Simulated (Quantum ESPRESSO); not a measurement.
# Al2Te2, 1 layer, stepped through biaxial strain, part 6 of 7

Aim: how the results for Al2Te2, 1 layer change with biaxial strain.

Quantum ESPRESSO 7.5; plane-wave DFT, PBE, GBRV ultrasoft pseudopotentials.

So far. Step 6 (Bands along a path, -4 %): Along this path the valence top lies at Γ and the conduction bottom at K. Step 7 (Relaxing the ions, -3 %): The relaxation lowers the energy by 6 meV an atom.

## 9. Relaxation with pw.x, 3 %

m7.relax.in

```
&control
  prefix = 'm7.relax'
  outdir = './out'
  pseudo_dir = './pseudo'
  nstep = 40
  forc_conv_thr = 0.0003
  calculation = 'relax'
  tstress = .true.
/
&system
  ibrav = 0
  nat = 4
  ntyp = 2
  ecutwfc = 50
  ecutrho = 250
  occupations = 'smearing'
  smearing = 'fd'
  degauss = 0.002
/
&electrons
  conv_thr = 1e-09
  mixing_beta = 0.4
  electron_maxstep = 120
  mixing_mode = 'plain'
/
&ions
/
ATOMIC_SPECIES
  Te  127.6000  te_pbe_v1.uspp.F.UPF
  Al  26.9815  al_pbe_v1.uspp.F.UPF
CELL_PARAMETERS angstrom
  4.23439851972000 0.00000000000000 0.00000000000000
  -2.11719925986000 3.66709668841000 0.00000000000000
  0.00000000000000 0.00000000000000 19.69683879100000
ATOMIC_POSITIONS crystal
  Te  0.333333333300 0.666666666700 0.369573593700
  Al  0.000000000000 0.000000000000 0.434755107100
  Al  0.000000000000 0.000000000000 0.565244892900
  Te  0.333333333300 0.666666666700 0.630426406300
K_POINTS automatic
  12 12 1 0 0 0
```

Launch:

```sh
$ OMP_NUM_THREADS=1 mpirun -n 4 pw.x -nk 4 -in m7.relax.in > m7.relax.out
```

The log of the run:

```text
[banner, memory and clock lines left out]
Program PWSCF v.7.5 starts
[...]
Message from routine setup:
[...]
number of electrons       =        18.00
     number of Kohn-Sham states=           13
     kinetic-energy cutoff     =      50.0000  Ry
     charge density cutoff     =     250.0000  Ry
[...]
number of k points=    19  Fermi-Dirac smearing, width (Ry)=  0.0020
[...]
Dense  grid:   137653 G-vectors     FFT dimensions: (  45,  45, 192)
[...]
negative rho (up, down):  1.195E-04 0.000E+00
     Starting wfcs are   16 randomized atomic wfcs
[...]
negative rho (up, down):  9.102E-05 0.000E+00
[...]
estimated scf accuracy    <       0.06116135 Ry
[...]
negative rho (up, down):  8.835E-05 0.000E+00
[...]
estimated scf accuracy    <       0.01775626 Ry
[...]
negative rho (up, down):  8.817E-05 0.000E+00
[...]
estimated scf accuracy    <       0.00067760 Ry
[...]
negative rho (up, down):  9.232E-05 0.000E+00
[...]
estimated scf accuracy    <       0.00011359 Ry
[...]
negative rho (up, down):  9.384E-05 0.000E+00
[...]
estimated scf accuracy    <       0.00004956 Ry
[...]
negative rho (up, down):  9.483E-05 0.000E+00
[...]
estimated scf accuracy    <       0.00001152 Ry
[...]
negative rho (up, down):  9.519E-05 0.000E+00
[...]
estimated scf accuracy    <       0.00000216 Ry
[...]
negative rho (up, down):  9.574E-05 0.000E+00
[...]
estimated scf accuracy    <       0.00000035 Ry
[...]
negative rho (up, down):  9.598E-05 0.000E+00
[...]
estimated scf accuracy    <       0.00000005 Ry
[...]
negative rho (up, down):  9.621E-05 0.000E+00
[...]
estimated scf accuracy    <          1.8E-09 Ry
[...]
negative rho (up, down):  9.634E-05 0.000E+00
[...]
estimated scf accuracy    <          2.6E-09 Ry
[...]
negative rho (up, down):  9.654E-05 0.000E+00
[...]
the Fermi energy is    -0.5651 ev
!    total energy              =     -66.52043663 Ry
     estimated scf accuracy    <          1.4E-10 Ry
     smearing contrib. (-TS)   =      -0.00000000 Ry
     internal energy E=F+TS    =     -66.52043663 Ry
[...]
one-electron contribution =    -154.92498485 Ry
     hartree contribution      =      81.07782690 Ry
     xc contribution           =     -37.21407034 Ry
     ewald contribution        =      44.54079166 Ry
     convergence has been achieved in  12 iterations
     negative rho (up, down):  9.654E-05 0.000E+00
[...]
Total force =     0.024535     Total SCF correction =     0.000024
[...]
negative rho (up, down):  9.654E-05 0.000E+00
[...]
negative rho (up, down):  9.488E-05 0.000E+00
[...]
negative rho (up, down):  9.258E-05 0.000E+00
[...]
estimated scf accuracy    <       0.00001504 Ry
[...]
negative rho (up, down):  9.182E-05 0.000E+00
[...]
estimated scf accuracy    <       0.00000476 Ry
[...]
negative rho (up, down):  9.199E-05 0.000E+00
[...]
estimated scf accuracy    <       0.00000134 Ry
[...]
negative rho (up, down):  9.196E-05 0.000E+00
[...]
estimated scf accuracy    <       0.00000009 Ry
[...]
negative rho (up, down):  9.178E-05 0.000E+00
[...]
estimated scf accuracy    <       0.00000003 Ry
[...]
negative rho (up, down):  9.166E-05 0.000E+00
[...]
estimated scf accuracy    <          1.3E-09 Ry
[...]
negative rho (up, down):  9.148E-05 0.000E+00
[...]
the Fermi energy is    -0.5738 ev
!    total energy              =     -66.52093699 Ry
     estimated scf accuracy    <          2.9E-10 Ry
     smearing contrib. (-TS)   =      -0.00000000 Ry
     internal energy E=F+TS    =     -66.52093699 Ry
[...]
one-electron contribution =    -155.27795314 Ry
     hartree contribution      =      81.25056308 Ry
     xc contribution           =     -37.21939383 Ry
     ewald contribution        =      44.72584691 Ry
     convergence has been achieved in   7 iterations
     negative rho (up, down):  9.148E-05 0.000E+00
[...]
Total force =     0.016532     Total SCF correction =     0.000035
[...]
negative rho (up, down):  9.148E-05 0.000E+00
[...]
negative rho (up, down):  9.164E-05 0.000E+00
[...]
negative rho (up, down):  8.887E-05 0.000E+00
[...]
estimated scf accuracy    <       0.00001499 Ry
[...]
negative rho (up, down):  8.755E-05 0.000E+00
[...]
estimated scf accuracy    <       0.00000521 Ry
[...]
negative rho (up, down):  8.682E-05 0.000E+00
[...]
estimated scf accuracy    <       0.00000122 Ry
[...]
negative rho (up, down):  8.673E-05 0.000E+00
[...]
estimated scf accuracy    <       0.00000009 Ry
[...]
negative rho (up, down):  8.664E-05 0.000E+00
[...]
estimated scf accuracy    <       0.00000003 Ry
[...]
negative rho (up, down):  8.658E-05 0.000E+00
[...]
estimated scf accuracy    <          4.6E-10 Ry
[...]
negative rho (up, down):  8.652E-05 0.000E+00
[...]
estimated scf accuracy    <          1.6E-09 Ry
[...]
negative rho (up, down):  8.649E-05 0.000E+00
[...]
estimated scf accuracy    <          4.2E-10 Ry
[...]
negative rho (up, down):  8.644E-05 0.000E+00
[...]
the Fermi energy is    -0.5828 ev
!    total energy              =     -66.52124623 Ry
     estimated scf accuracy    <          1.4E-11 Ry
     smearing contrib. (-TS)   =      -0.00000000 Ry
     internal energy E=F+TS    =     -66.52124623 Ry
[...]
one-electron contribution =    -155.69119090 Ry
     hartree contribution      =      81.45357272 Ry
     xc contribution           =     -37.22493912 Ry
     ewald contribution        =      44.94131107 Ry
     convergence has been achieved in   9 iterations
     negative rho (up, down):  8.644E-05 0.000E+00
[...]
Total force =     0.010307     Total SCF correction =     0.000008
[...]
negative rho (up, down):  8.644E-05 0.000E+00
[...]
negative rho (up, down):  9.131E-05 0.000E+00
[...]
negative rho (up, down):  8.763E-05 0.000E+00
[...]
estimated scf accuracy    <       0.00002266 Ry
[...]
negative rho (up, down):  8.596E-05 0.000E+00
[...]
estimated scf accuracy    <       0.00000433 Ry
[...]
negative rho (up, down):  8.520E-05 0.000E+00
[...]
estimated scf accuracy    <       0.00000142 Ry
[...]
negative rho (up, down):  8.484E-05 0.000E+00
[...]
estimated scf accuracy    <       0.00000016 Ry
[...]
negative rho (up, down):  8.465E-05 0.000E+00
[...]
estimated scf accuracy    <       0.00000001 Ry
[...]
negative rho (up, down):  8.456E-05 0.000E+00
[...]
estimated scf accuracy    <          7.5E-11 Ry
[...]
negative rho (up, down):  8.472E-05 0.000E+00
[...]
the Fermi energy is    -0.5884 ev
!    total energy              =     -66.52153511 Ry
     estimated scf accuracy    <          1.9E-11 Ry
     smearing contrib. (-TS)   =      -0.00000000 Ry
     internal energy E=F+TS    =     -66.52153511 Ry
[...]
one-electron contribution =    -156.83609442 Ry
     hartree contribution      =      82.01933449 Ry
     xc contribution           =     -37.23760660 Ry
     ewald contribution        =      45.53283142 Ry
     convergence has been achieved in   9 iterations
     negative rho (up, down):  8.472E-05 0.000E+00
[...]
Total force =     0.007575     Total SCF correction =     0.000010
[...]
negative rho (up, down):  8.472E-05 0.000E+00
[...]
negative rho (up, down):  8.711E-05 0.000E+00
[...]
negative rho (up, down):  8.621E-05 0.000E+00
[...]
estimated scf accuracy    <       0.00001107 Ry
[...]
negative rho (up, down):  8.610E-05 0.000E+00
[...]
estimated scf accuracy    <       0.00000489 Ry
[...]
negative rho (up, down):  8.581E-05 0.000E+00
[...]
estimated scf accuracy    <       0.00000070 Ry
[...]
negative rho (up, down):  8.582E-05 0.000E+00
[...]
estimated scf accuracy    <       0.00000007 Ry
[...]
negative rho (up, down):  8.590E-05 0.000E+00
[...]
estimated scf accuracy    <          9.3E-09 Ry
[...]
negative rho (up, down):  8.597E-05 0.000E+00
[...]
estimated scf accuracy    <          1.8E-09 Ry
[...]
negative rho (up, down):  8.600E-05 0.000E+00
[...]
estimated scf accuracy    <          1.5E-09 Ry
[...]
negative rho (up, down):  8.603E-05 0.000E+00
[...]
estimated scf accuracy    <          1.2E-10 Ry
[...]
negative rho (up, down):  8.607E-05 0.000E+00
[...]
the Fermi energy is    -0.5806 ev
!    total energy              =     -66.52162293 Ry
     estimated scf accuracy    <          3.6E-12 Ry
     smearing contrib. (-TS)   =      -0.00000000 Ry
     internal energy E=F+TS    =     -66.52162293 Ry
[...]
one-electron contribution =    -157.40488745 Ry
     hartree contribution      =      82.30202217 Ry
     xc contribution           =     -37.24254072 Ry
     ewald contribution        =      45.82378307 Ry
     convergence has been achieved in   9 iterations
     negative rho (up, down):  8.607E-05 0.000E+00
[...]
Total force =     0.007541     Total SCF correction =     0.000003
[...]
negative rho (up, down):  8.607E-05 0.000E+00
[...]
negative rho (up, down):  9.641E-05 0.000E+00
[...]
negative rho (up, down):  9.338E-05 0.000E+00
[...]
estimated scf accuracy    <       0.00002300 Ry
[...]
negative rho (up, down):  9.297E-05 0.000E+00
[...]
estimated scf accuracy    <       0.00000943 Ry
[...]
negative rho (up, down):  9.140E-05 0.000E+00
[...]
estimated scf accuracy    <       0.00000168 Ry
[...]
negative rho (up, down):  9.137E-05 0.000E+00
[...]
estimated scf accuracy    <       0.00000015 Ry
[...]
negative rho (up, down):  9.168E-05 0.000E+00
[...]
estimated scf accuracy    <       0.00000002 Ry
[...]
negative rho (up, down):  9.190E-05 0.000E+00
[...]
estimated scf accuracy    <          3.2E-09 Ry
[...]
negative rho (up, down):  9.203E-05 0.000E+00
[...]
estimated scf accuracy    <          1.4E-09 Ry
[...]
negative rho (up, down):  9.212E-05 0.000E+00
[...]
estimated scf accuracy    <          2.7E-11 Ry
[...]
negative rho (up, down):  9.217E-05 0.000E+00
[...]
estimated scf accuracy    <          2.0E-10 Ry
[...]
negative rho (up, down):  9.224E-05 0.000E+00
[...]
the Fermi energy is    -0.5676 ev
!    total energy              =     -66.52173758 Ry
     estimated scf accuracy    <          8.1E-13 Ry
     smearing contrib. (-TS)   =      -0.00000000 Ry
     internal energy E=F+TS    =     -66.52173758 Ry
[...]
one-electron contribution =    -158.29894734 Ry
     hartree contribution      =      82.74733309 Ry
     xc contribution           =     -37.24950616 Ry
     ewald contribution        =      46.27938283 Ry
     convergence has been achieved in  10 iterations
     negative rho (up, down):  9.224E-05 0.000E+00
[...]
Total force =     0.005591     Total SCF correction =     0.000001
[...]
negative rho (up, down):  9.224E-05 0.000E+00
[...]
negative rho (up, down):  9.991E-05 0.000E+00
[...]
negative rho (up, down):  9.675E-05 0.000E+00
[...]
estimated scf accuracy    <       0.00000785 Ry
[...]
negative rho (up, down):  9.685E-05 0.000E+00
[...]
estimated scf accuracy    <       0.00000338 Ry
[...]
negative rho (up, down):  9.632E-05 0.000E+00
[...]
estimated scf accuracy    <       0.00000076 Ry
[...]
negative rho (up, down):  9.687E-05 0.000E+00
[...]
estimated scf accuracy    <       0.00000005 Ry
[...]
negative rho (up, down):  9.726E-05 0.000E+00
[...]
estimated scf accuracy    <          3.0E-09 Ry
[...]
negative rho (up, down):  9.750E-05 0.000E+00
[...]
estimated scf accuracy    <          3.4E-09 Ry
[...]
negative rho (up, down):  9.765E-05 0.000E+00
[...]
estimated scf accuracy    <          6.4E-10 Ry
[...]
negative rho (up, down):  9.774E-05 0.000E+00
[...]
estimated scf accuracy    <          6.0E-11 Ry
[...]
negative rho (up, down):  9.780E-05 0.000E+00
[...]
estimated scf accuracy    <          2.1E-11 Ry
[...]
negative rho (up, down):  9.788E-05 0.000E+00
[...]
the Fermi energy is    -0.5590 ev
!    total energy              =     -66.52178332 Ry
     estimated scf accuracy    <          8.0E-12 Ry
     smearing contrib. (-TS)   =      -0.00000000 Ry
     internal energy E=F+TS    =     -66.52178332 Ry
[...]
one-electron contribution =    -158.83454525 Ry
     hartree contribution      =      83.01498373 Ry
     xc contribution           =     -37.25297882 Ry
     ewald contribution        =      46.55075702 Ry
     convergence has been achieved in  10 iterations
     negative rho (up, down):  9.788E-05 0.000E+00
[...]
Total force =     0.002094     Total SCF correction =     0.000007
[...]
negative rho (up, down):  9.788E-05 0.000E+00
[...]
negative rho (up, down):  9.876E-05 0.000E+00
[...]
negative rho (up, down):  9.883E-05 0.000E+00
[...]
estimated scf accuracy    <       0.00000037 Ry
[...]
negative rho (up, down):  9.889E-05 0.000E+00
[...]
estimated scf accuracy    <       0.00000012 Ry
[...]
negative rho (up, down):  9.885E-05 0.000E+00
[...]
estimated scf accuracy    <       0.00000003 Ry
[...]
negative rho (up, down):  9.886E-05 0.000E+00
[...]
estimated scf accuracy    <          2.6E-09 Ry
[...]
negative rho (up, down):  9.890E-05 0.000E+00
[...]
estimated scf accuracy    <          1.2E-09 Ry
[...]
negative rho (up, down):  9.892E-05 0.000E+00
[...]
estimated scf accuracy    <          3.6E-11 Ry
[...]
negative rho (up, down):  9.894E-05 0.000E+00
[...]
estimated scf accuracy    <          7.9E-11 Ry
[...]
negative rho (up, down):  9.895E-05 0.000E+00
[...]
estimated scf accuracy    <          1.8E-11 Ry
[...]
negative rho (up, down):  9.896E-05 0.000E+00
[...]
the Fermi energy is    -0.5590 ev
!    total energy              =     -66.52178875 Ry
     estimated scf accuracy    <          3.5E-12 Ry
     smearing contrib. (-TS)   =      -0.00000000 Ry
     internal energy E=F+TS    =     -66.52178875 Ry
[...]
one-electron contribution =    -158.79387188 Ry
     hartree contribution      =      82.99525231 Ry
     xc contribution           =     -37.25222422 Ry
     ewald contribution        =      46.52905504 Ry
     convergence has been achieved in   9 iterations
     negative rho (up, down):  9.896E-05 0.000E+00
[...]
Total force =     0.000543     Total SCF correction =     0.000004
[...]
negative rho (up, down):  9.896E-05 0.000E+00
[...]
```

Run time: 3.2 min. Hardware: 4 MPI ranks of Arm Neoverse V1, shared host; peak memory 0.81 GiB.

The steps of the relaxation:

```csv
step,energy less that of the first step (eV),largest force (eV/Å)
1,0.0000,0.3218
2,-0.0068,0.2497
3,-0.0110,0.1814
4,-0.0139,0.0954
5,-0.0149,0.1271
6,-0.0161,0.1357
7,-0.0177,0.1006
8,-0.0183,0.0332
9,-0.0184,0.0071
```

The atoms that moved most (Å):

```csv
atom,dx,dy,dz,length
Te4,0.000,0.000,-0.059,0.059
Te1,0.000,0.000,0.059,0.059
```

Final coordinates:

```xyz
4
Lattice="4.2344 0.0000 0.0000 -2.1172 3.6671 0.0000 0.0000 0.0000 19.6968" Properties=species:S:1:pos:R:3
Te    0.0000    2.4447    7.3382
Al    0.0000    0.0000    8.5635
Al    0.0000    0.0000   11.1333
Te    0.0000    2.4447   12.3587
```

The relaxation lowers the energy by 5 meV an atom.

Numbers from this step:

| Item | Value |
| --- | --- |
| free energy | -905.0750 eV |
| Fermi energy | -0.559 eV |

## 10. Ground state, 3 %

m7.scf.in

```
&control
  prefix = 'm7.scf'
  outdir = './out'
  pseudo_dir = './pseudo'
  calculation = 'scf'
  tprnfor = .true.
/
&system
  ibrav = 0
  nat = 4
  ntyp = 2
  ecutwfc = 40
  ecutrho = 200
  occupations = 'smearing'
  smearing = 'fd'
  degauss = 0.002
  nbnd = 13
/
&electrons
  conv_thr = 1e-09
  mixing_beta = 0.4
  electron_maxstep = 120
  mixing_mode = 'plain'
/
ATOMIC_SPECIES
  Te  127.6000  te_pbe_v1.uspp.F.UPF
  Al  26.9815  al_pbe_v1.uspp.F.UPF
CELL_PARAMETERS angstrom
  4.23439851972000 0.00000000000000 0.00000000000000
  -2.11719925986000 3.66709668841000 0.00000000000000
  0.00000000000000 0.00000000000000 19.69683879100000
ATOMIC_POSITIONS crystal
  Te  0.333333333300 0.666666666700 0.372555176700
  Al  0.000000000000 0.000000000000 0.434764841600
  Al  0.000000000000 0.000000000000 0.565235158400
  Te  0.333333333300 0.666666666700 0.627444823300
K_POINTS automatic
  12 12 1 0 0 0
```

Launch:

```sh
$ OMP_NUM_THREADS=1 mpirun -n 4 pw.x -nk 4 -in m7.scf.in > m7.scf.out
```

The log of the run:

```text
[banner, memory and clock lines left out]
Program PWSCF v.7.5 starts
[...]
Message from routine setup:
[...]
number of electrons       =        18.00
     number of Kohn-Sham states=           13
     kinetic-energy cutoff     =      40.0000  Ry
     charge density cutoff     =     200.0000  Ry
[...]
number of k points=    19  Fermi-Dirac smearing, width (Ry)=  0.0020
[...]
Dense  grid:    98375 G-vectors     FFT dimensions: (  40,  40, 180)
[...]
negative rho (up, down):  1.321E-04 0.000E+00
     Starting wfcs are   16 randomized atomic wfcs
[...]
negative rho (up, down):  1.377E-04 0.000E+00
[...]
estimated scf accuracy    <       0.06424175 Ry
[...]
negative rho (up, down):  1.495E-04 0.000E+00
[...]
estimated scf accuracy    <       0.01832361 Ry
[...]
negative rho (up, down):  1.514E-04 0.000E+00
[...]
estimated scf accuracy    <       0.00102051 Ry
[...]
negative rho (up, down):  1.469E-04 0.000E+00
[...]
estimated scf accuracy    <       0.00039582 Ry
[...]
negative rho (up, down):  1.470E-04 0.000E+00
[...]
estimated scf accuracy    <       0.00011159 Ry
[...]
negative rho (up, down):  1.477E-04 0.000E+00
[...]
estimated scf accuracy    <       0.00001262 Ry
[...]
negative rho (up, down):  1.478E-04 0.000E+00
[...]
estimated scf accuracy    <       0.00000332 Ry
[...]
negative rho (up, down):  1.484E-04 0.000E+00
[...]
estimated scf accuracy    <       0.00000139 Ry
[...]
negative rho (up, down):  1.487E-04 0.000E+00
[...]
estimated scf accuracy    <       0.00000018 Ry
[...]
negative rho (up, down):  1.488E-04 0.000E+00
[...]
estimated scf accuracy    <          7.5E-09 Ry
[...]
negative rho (up, down):  1.489E-04 0.000E+00
[...]
estimated scf accuracy    <          1.3E-09 Ry
[...]
negative rho (up, down):  1.491E-04 0.000E+00
[...]
the Fermi energy is    -0.4907 ev
!    total energy              =     -66.52176735 Ry
     estimated scf accuracy    <          1.5E-10 Ry
     smearing contrib. (-TS)   =      -0.00000000 Ry
     internal energy E=F+TS    =     -66.52176735 Ry
[...]
one-electron contribution =    -158.79379101 Ry
     hartree contribution      =      82.99519039 Ry
     xc contribution           =     -37.25222176 Ry
     ewald contribution        =      46.52905503 Ry
     convergence has been achieved in  12 iterations
     negative rho (up, down):  1.491E-04 0.000E+00
[...]
Total force =     0.000532     Total SCF correction =     0.000017
[...]
```

Wall time 19 s (4 MPI ranks); peak memory 0.52 GiB; 74 s of CPU time.

Numbers from this step:

- free energy: -905.0748 eV
- Fermi energy: -0.4907 eV
- valence top, on the run's zero: -1.463 eV
- conduction bottom, on the run's zero: 0.1759 eV
- gap by band count: 1.639 eV

(Part 6 of 7 ends here.)

[Logs are printed without paths, hosts, clocks, repeated set-up lines and the standing remarks that a program may print on its own settings, such as how far it seeks lower states.]

[Hosts, paths, dates, database ids (printed as entryN), source tags and the programs' standing remarks are cut or masked in the printed files.]

[Maps of the electrostatic potential energy from the unnamed code leave out the sawtooth potential of an applied field or a dipole correction, so their vacuum need not be flat; planar profiles and work functions include it.]
